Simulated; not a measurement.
Unnamed-code run on ZrB2 (P6mm, 3 atoms in the cell): self-consistent single point.

Level of theory: PBE, harder PAW files (source: dft) (plane waves; the unnamed code).

```xyz
3
Lattice="1.5929 -2.7590 0.0000 1.5929 2.7590 0.0000 0.0000 0.0000 3.5476" Properties=species:S:1:pos:R:3 pbc="T T T"
Zr     0.0000     0.0000     0.0500
B      1.5929     0.9197     1.7738
B      1.5929    -0.9197     1.7738
```

Reference input (self-consistent single point, DFT, PBE, plane waves, default PAW files): basis.ecutwfc = 420 eV; kpoints.mp_grid.grid = 12 12 9; hamiltonian.xc = pbe; hamiltonian.pseudopotentials = {kind: paw} (the program's default PAW files); scf.occupations.method = fermi_dirac; scf.occupations.width = 0.1 eV. This run's input differs from it in these lines:

Input for the unnamed code:
```diff
@@ -10,3 +10,3 @@
 basis:
-  ecutwfc: 420.0 eV
+  ecutwfc: 320.0 eV
 kpoints:
@@ -15,3 +15,3 @@
   xc: pbe
-  pseudopotentials: { kind: paw }
+  pseudopotentials: { kind: paw, source: dft }
 scf:
```

Output, abridged:

```
SCF iter   1: F=—  HF=-4499.262345 eV  |F-HF|=—  |Δ(HF+E_count)|=         —  Δρ=5.53e-2  dr2=1.71e0  ethr=3.10e-3  ⟨swp⟩=5.2  Hψ=6275  notcnv=0
all-band conjugate gradients solve this SCF's bands
preconditioner: auto → none
SCF iter   2: F=—  HF=-4498.853613 eV  |F-HF|=—  |Δ(HF+E_count)|=   4.09e-1  Δρ=2.79e-2  dr2=4.04e-1  ethr=3.10e-3  ⟨swp⟩=2.0  Hψ=2351  notcnv=0
SCF iter   3: F=—  HF=-4498.737185 eV  |F-HF|=—  |Δ(HF+E_count)|=   1.16e-1  Δρ=2.91e-3  dr2=1.85e-3  ethr=2.24e-3  ⟨swp⟩=2.1  Hψ=2126  notcnv=0
SCF iter   4: F=—  HF=-4498.738168 eV  |F-HF|=—  |Δ(HF+E_count)|=   9.83e-4  Δρ=1.41e-3  dr2=1.30e-3  ethr=1.03e-5  ⟨swp⟩=2.2  Hψ=2467  notcnv=0
SCF iter   5: F=—  HF=-4498.737722 eV  |F-HF|=—  |Δ(HF+E_count)|=   4.46e-4  Δρ=1.30e-4  dr2=6.35e-6  ethr=7.22e-6  ⟨swp⟩=2.3  Hψ=1884  notcnv=0
SCF iter   6: F=—  HF=-4498.737727 eV  |F-HF|=—  |Δ(HF+E_count)|=   5.00e-6  Δρ=3.34e-5  dr2=1.80e-7  ethr=3.53e-8  ⟨swp⟩=2.3  Hψ=1964  notcnv=0
SCF iter   7: F=-4498.737727 eV  HF=-4498.737727 eV  |F-HF|=3.56e-8  |Δ(HF+E_count)|=   3.11e-8  Δρ=7.81e-6  dr2=4.16e-8  ethr=5.56e-10  ⟨swp⟩=5.1  Hψ=5472  notcnv=0
SCF 1 converged in 7 iterations: F = -4498.737727 eV  dr2 = 4.16e-8
Free energy (F): -4498.737727 eV
Internal energy: -4498.729597 eV  (E = F + TS)
E sigma→0 (E₀):  -4498.733662 eV
Entropy (-TS):   -0.008129 eV (-2.710 meV/atom)
Fermi energy:    15.541060 eV
--- Forces (eV/Å), atoms counted from 1 ---
  atom   1  Zr     0.00000000     0.00000000    -0.68209542
  atom   2  B      0.00000000    -0.00000000     0.34103137
  atom   3  B     -0.00000000     0.00000000     0.34103137
--- Stress (GPa, compression-positive) ---
       -1.470605       0.000000       0.000000
       -0.000000      -1.470605       0.000000
        0.000000       0.000000      -1.272289
  P = ⅓ Tr σ = -1.4045 GPa (-14.045 kbar)
  The stress holds the Pulay correction. Without it, at fixed plane waves, as pw.x and ABINIT print it: P = -10.4495 GPa
```

The run converged in 7 iterations. Against the reference run the pressure goes from -2.30 to -1.40 GPa and the largest force stays at 0.682 eV/Å.

The starting cell has typed, rounded lattice constants, without a prior relaxation at this level. Its lattice was rescaled by up to half a per cent. One atom was moved a little off its site on purpose. The unnamed code's pressure includes its estimate of the finite-basis (Pulay) stress. Without the estimate this run gives -10.45 GPa. The cutoff lies below the one recommended for these files.
